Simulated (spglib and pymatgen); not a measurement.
RbTb(MoO₄)₂: one structure

```yaml
crystal:
  lattice:
    - [5.32403, -5.18262, 0.00000]
    - [5.32403, 5.18262, 0.00000]
    - [-5.04435, 0.00000, 5.82844]
  atoms:
    - { symbol: Rb, position: [0.80598, 0.19402, 0.25000] }
    - { symbol: Rb, position: [0.19402, 0.80598, 0.75000] }
    - { symbol: Tb, position: [0.22980, 0.77020, 0.25000] }
    - { symbol: Tb, position: [0.77020, 0.22980, 0.75000] }
    - { symbol: Mo, position: [0.30664, 0.30374, 0.26225] }
    - { symbol: Mo, position: [0.69336, 0.69626, 0.73775] }
    - { symbol: Mo, position: [0.69626, 0.69336, 0.23775] }
    - { symbol: Mo, position: [0.30374, 0.30664, 0.76225] }
    - { symbol: O, position: [0.38914, 0.23428, 0.06669] }
    - { symbol: O, position: [0.61086, 0.76572, 0.93331] }
    - { symbol: O, position: [0.76572, 0.61086, 0.43331] }
    - { symbol: O, position: [0.23428, 0.38914, 0.56669] }
    - { symbol: O, position: [0.61276, 0.92716, 0.37158] }
    - { symbol: O, position: [0.38724, 0.07284, 0.62842] }
    - { symbol: O, position: [0.07284, 0.38724, 0.12842] }
    - { symbol: O, position: [0.92716, 0.61276, 0.87158] }
    - { symbol: O, position: [0.41820, 0.63296, 0.47101] }
    - { symbol: O, position: [0.58180, 0.36704, 0.52899] }
    - { symbol: O, position: [0.36704, 0.58180, 0.02899] }
    - { symbol: O, position: [0.63296, 0.41820, 0.97101] }
    - { symbol: O, position: [0.20456, 0.05286, 0.19697] }
    - { symbol: O, position: [0.79544, 0.94714, 0.80303] }
    - { symbol: O, position: [0.94714, 0.79544, 0.30303] }
    - { symbol: O, position: [0.05286, 0.20456, 0.69697] }
```

Q: Compute the reciprocal basis b1, b2, b3 (a_i·b_j = 2π δ_ij).

A: rows in 1/Å:
```
 0.5901  -0.6062   0.5107
 0.5901   0.6062   0.5107
 0.0000   0.0000   1.0780
```

Zone volume 0.7712 Å⁻³.

Q: How many irreducible k-points remain of a Γ-centred 6×6×6 mesh, with time reversal?

A: 68 of 216.

Coordinates from mp-1209099 of the Materials Project (computed, not measured). (spglib and pymatgen; tolerance 0.01 Å.)
